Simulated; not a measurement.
Cl2F2HMoN, SMILES [Cl][Mo]([Cl])(=[NH])([F])[F], multiplicity 1.

Geometry optimised at PBE-D3(BJ)/def2-SVP. The spin state was assumed, not searched. The structure was generated by enumeration; whether it is a known compound was not checked. The def2 effective core potentials stand for the cores of Mo; spin–orbit coupling is left out.

Two levels are set side by side: PBE/def2-SVPD and PBE0/def2-SVPD. Energy differences of separate SCF runs at the same geometry; the states with an electron removed or added have multiplicity 2 and 2. Differences are taken from unrounded values.

```json
[
 {"quantity": "vertical ionisation energy (eV)", "PBE0": "11.29"},
 {"quantity": "vertical electron affinity (eV)", "PBE0": "3.31"},
 {"quantity": "vertical singlet–triplet gap (eV)", "PBE0": "2.52"}
]
```

Task: What does PBE give, and how far is it from PBE0? (An estimate is asked for; the answer gives what the named calculation found.)

Result: 
| quantity | PBE | PBE minus PBE0 |
|---|---|---|
| vertical ionisation energy (eV) | 10.81 | -0.48 |
| vertical electron affinity (eV) | 2.64 | -0.67 |
| vertical singlet–triplet gap (eV) | 2.66 | 0.15 |
